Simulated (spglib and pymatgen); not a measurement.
Total pair distribution g(r) of the ideal crystal, all pairs weighted alike, broadened by a Gaussian of σ = 0.08 Å:

```
r (Å) | g(r)
      2.4 |  0.00
      2.5 | # 0.11
      2.6 | ########### 1.14
      2.7 | ############################## 3.05
      2.8 | ############################ 2.89
      2.9 | ####################### 2.33
      3.0 | ############################# 2.99
      3.1 | ############################# 2.94
      3.2 | ################## 1.80
      3.3 | ######## 0.77
      3.4 | ##### 0.48
      3.5 | ##### 0.48
      3.6 | ######### 0.89
      3.7 | ########## 1.05
      3.8 | #### 0.39
      3.9 | # 0.07
      4.0 | ## 0.20
      4.1 | #### 0.39
      4.2 | ##### 0.47
      4.3 | ######## 0.83
      4.4 | ######### 0.87
      4.5 | ######## 0.82
      4.6 | ############ 1.25
      4.7 | ##################### 2.15
      4.8 | ############ 1.27
      4.9 | #### 0.37
      5.0 | ###### 0.56
      5.1 | ####### 0.67
      5.2 | ########### 1.11
      5.3 | ############### 1.57
      5.4 | ########### 1.14
      5.5 | ###### 0.59
      5.6 | ############ 1.19
      5.7 | ############## 1.47
      5.8 | ############ 1.19
      5.9 | ############## 1.44
      6.0 | ##################### 2.10
```

Pick the candidate that matches the pair distribution.
A. Zr5Sn3B, P6₃/mcm (No. 193), a = b = 8.5511 Å, c = 5.8392 Å, α = β = 90.00°, γ = 120.00°
B. ZrSnRh, P-62c (No. 190), a = b = 7.3615 Å, c = 7.2957 Å, α = β = 90.00°, γ = 120.00°
C. Zr6Ga16Rh7, Fm-3m (No. 225), a = b = c = 12.4343 Å, α = β = γ = 90.00°
D. Dy2Sn5Rh3, Cmc2₁ (No. 36), a = 4.3980 Å, b = 26.5500 Å, c = 7.3345 Å, α = β = γ = 90.00°

B, ZrSnRh, P-62c (No. 190), a = b = 7.3615 Å, c = 7.2957 Å, α = β = 90.00°, γ = 120.00°

Other candidates: Zr6Ga16Rh7, DFT-relaxed, Materials Project mp-1193205; Zr5Sn3B, DFT-relaxed, Materials Project mp-1188408; Dy2Sn5Rh3, DFT-relaxed, Materials Project mp-1106269.

The structure is the DFT-relaxed one (GGA, GGA+U or r2SCAN) of Materials Project entry mp-4667. By spglib and pymatgen, symprec 0.01 Å.
